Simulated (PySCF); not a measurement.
Gas-phase reaction: 2 SnH2F2 = SnH4 + F2 + SnF2

Method: PySCF energies (xtb for GFN2) plus ideal-gas RRHO corrections (1 bar). † marks an energy on the PBE0/def2-TZVP geometry and frequencies; other levels use their own. All species are closed-shell singlets. B3LYP is the form with VWN-RPA correlation. Sn: scalar-relativistic def2 core potential, no spin-orbit coupling. SnH2F2: computed as isolated molecules; such fragments, hydroxides, amides, oligomers or adducts are transient or little studied in the gas. The harmonic model lacks anharmonicity and excited electronic states, which grow with temperature; levels with a mode under 35 cm⁻¹ are left out.

ΔH° and ΔS° at 298 K: B3LYP/def2-TZVP† 555 kJ, 128 J/K; GFN2-xTB 261 kJ, 112 J/K; PBE/def2-SVP 508 kJ, 128 J/K; PBE0/def2-SVP† 541 kJ, 128 J/K; PBE0/def2-TZVP 573 kJ, 128 J/K; r2SCAN/def2-TZVP† 584 kJ, 128 J/K.

Question: With the heat capacities included, give log10 K (1 bar) at 500, 600, 1000, 1200, 1400 K from B3LYP/def2-TZVP†, GFN2-xTB, PBE/def2-SVP, PBE0/def2-SVP†, PBE0/def2-TZVP, r2SCAN/def2-TZVP†.

Answer: 
```tsv
T (K)	B3LYP/def2-TZVP†	GFN2-xTB	PBE/def2-SVP	PBE0/def2-SVP†	PBE0/def2-TZVP	r2SCAN/def2-TZVP†
500	-51.3	-21.5	-46.4	-49.8	-53.2	-54.4
600	-41.7	-17.1	-37.6	-40.5	-43.2	-44.2
1000	-22.5	-8.3	-20.1	-21.8	-23.5	-24.1
1200	-17.8	-6.1	-15.8	-17.2	-18.6	-19.1
1400	-14.4	-4.6	-12.7	-13.9	-15.1	-15.5
```
